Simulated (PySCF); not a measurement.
Gas-phase reaction: 3 CH₃SiH + 2 H₂ ⇌ 2 SiH₃ + (CH₃)₃SiH

Method: PySCF energies plus ideal-gas RRHO corrections (1 bar). † marks an energy on the PBE0/def2-TZVP geometry and frequencies; other levels use their own. MP2 freezes the core. 6-31G* has spherical d functions here. Open shells (unrestricted): SiH₃ (multiplicity 2); the rest are closed-shell singlets. B3LYP is the form with VWN-RPA correlation. CH₃SiH: computed as isolated molecules; such fragments, hydroxides, amides, oligomers or adducts are transient or little studied in the gas. MP2 isn't extrapolated to the basis-set limit; its ΔH°(298 K) is -434.8 kJ in def2-SVP and -424.4 kJ in def2-TZVPP. The harmonic model lacks anharmonicity and excited electronic states, which grow with temperature; levels with a mode under 35 cm⁻¹ are left out. Internal rotation in CH₃SiH, (CH₃)₃SiH is treated as a harmonic vibration of one conformer, which makes the entropy rough.

```json
[
 {"level": "B3LYP/6-31G*", "ΔE electronic, kJ": "-402", "ΔH°(298 K), kJ": "-374", "ΔS°(298 K), J/K": "-273", "ΔG°(1800 K), kJ": "130"},
 {"level": "HF/def2-TZVP†", "ΔE electronic, kJ": "-499", "ΔH°(298 K), kJ": "-471", "ΔS°(298 K), J/K": "-279", "ΔG°(1800 K), kJ": "44"},
 {"level": "M06-2X/def2-TZVP†", "ΔE electronic, kJ": "-410", "ΔH°(298 K), kJ": "-382", "ΔS°(298 K), J/K": "-279", "ΔG°(1800 K), kJ": "133"},
 {"level": "MP2/def2-SVP†", "ΔE electronic, kJ": "-463", "ΔH°(298 K), kJ": "-435", "ΔS°(298 K), J/K": "-279", "ΔG°(1800 K), kJ": "80"},
 {"level": "PBE/def2-SVP", "ΔE electronic, kJ": "-437", "ΔH°(298 K), kJ": "-410", "ΔS°(298 K), J/K": "-284", "ΔG°(1800 K), kJ": "112"},
 {"level": "PBE/def2-TZVP†", "ΔE electronic, kJ": "-422", "ΔH°(298 K), kJ": "-394", "ΔS°(298 K), J/K": "-279", "ΔG°(1800 K), kJ": "121"},
 {"level": "PBE0/def2-SVP†", "ΔE electronic, kJ": "-469", "ΔH°(298 K), kJ": "-440", "ΔS°(298 K), J/K": "-279", "ΔG°(1800 K), kJ": "74"},
 {"level": "PBE0/def2-TZVP", "ΔE electronic, kJ": "-457", "ΔH°(298 K), kJ": "-429", "ΔS°(298 K), J/K": "-279", "ΔG°(1800 K), kJ": "86"},
 {"level": "r2SCAN/def2-TZVP†", "ΔE electronic, kJ": "-487", "ΔH°(298 K), kJ": "-458", "ΔS°(298 K), J/K": "-279", "ΔG°(1800 K), kJ": "56"},
 {"level": "LDA/def2-TZVP†", "ΔE electronic, kJ": "-466", "ΔH°(298 K), kJ": "-437", "ΔS°(298 K), J/K": "-279", "ΔG°(1800 K), kJ": "77"}
]
```
ΔH° is lowest at HF/def2-TZVP† and highest at B3LYP/6-31G*. No reference value is set beside these.
